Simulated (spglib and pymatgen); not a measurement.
GdTiClO₃ structure problem

An unreduced description of a crystal follows.

```
GdTiClO3
1.0
   -1.97301    -3.97759    -2.82171
    1.94561     2.35447    -9.49651
   -2.30001   -11.11480     5.19784
Cl Gd O Ti
2 2 6 2
Direct
  0.33429   0.75043   0.94850
  0.14005   0.72021   0.72404
  0.03348   0.15918   0.05644
  0.44086   0.31146   0.61610
  0.98116   0.64044   0.48538
  0.85933   0.53524   0.25835
  0.61501   0.93540   0.41419
  0.67492   0.12983   0.66853
  0.79942   0.34081   0.00401
  0.49318   0.83020   0.18716
  0.67043   0.68189   0.21610
  0.80391   0.78875   0.45644
```

### Question
Reduce this cell to its standard setting and name the space group.

### Answer
Monoclinic, point group 2/m, Pearson symbol mS24; the primitive cell holds 12 atoms. Sites, in one of the equivalent choices of origin:

Space group C2/m (No. 12); a = 9.765 Å, b = 3.919 Å, c = 10.000 Å, α = γ = 90.00°, β = 106.77°

| atom | site | symmetry | x | y | z |
|---|---|---|---|---|---|
| Gd | 4i | m | 0.2202 | 0.5000 | 0.2037 |
| Ti | 4i | m | 0.1202 | 0.0000 | 0.4333 |
| Cl | 4i | m | 0.3878 | 0.0000 | 0.0971 |
| O | 4i | m | 0.1491 | 0.0000 | 0.2560 |
| O | 4i | m | 0.3323 | 0.0000 | 0.5623 |
| O | 4i | m | 0.0779 | 0.0000 | 0.6222 |

Coordinates from mp-1212518 of the Materials Project (computed, not measured). (spglib and pymatgen; tolerance 0.01 Å.)
